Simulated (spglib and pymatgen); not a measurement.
Film: H4BrN, P-43m (No. 215), a = b = c = 4.0001 Å, α = β = γ = 90.00°.

Substrate: Pt, Fm-3m (No. 225), a = b = c = 3.9432 Å, α = β = γ = 90.00°; face (111).

Problem. Find a small coincidence cell for low-index faces of H4BrN on Pt (111), and its misfit.

Solution. Several could match; the one computed here: lattice matching after Zur and McGill, cells up to 250 Å², about 3 % in length and 1 % in angle, strain as put on the film; geometry alone, chemistry at the interface ignored.

| film face | film meshes | substrate meshes | area (Å²) | side 1 (Å) | side 2 (Å) | angle (°) | strain 1 (%) | strain 2 (%) |
|---|---|---|---|---|---|---|---|---|
| (001) | 5 | 12 | 80.8 | 5.58 | 14.75 | 79.1 | -1.4 | +2.3 |
| (110) | 6 | 20 | 134.7 | 9.66 | 13.94 | 90.0 | -1.4 | +0.6 |
| (111) | 1 | 4 | 26.9 | 5.58 | 5.58 | 60.0 | -1.4 | -1.4 |
| (211) | 5 | 28 | 188.5 | 5.58 | 33.81 | 90.0 | -1.4 | -2.4 |

Pt: Coordinates from mp-126 of the Materials Project (computed, not measured).

The structure is the DFT-relaxed one (GGA, GGA+U or r2SCAN) of Materials Project entry mp-36248. Analysis: spglib and pymatgen, 0.01 Å.
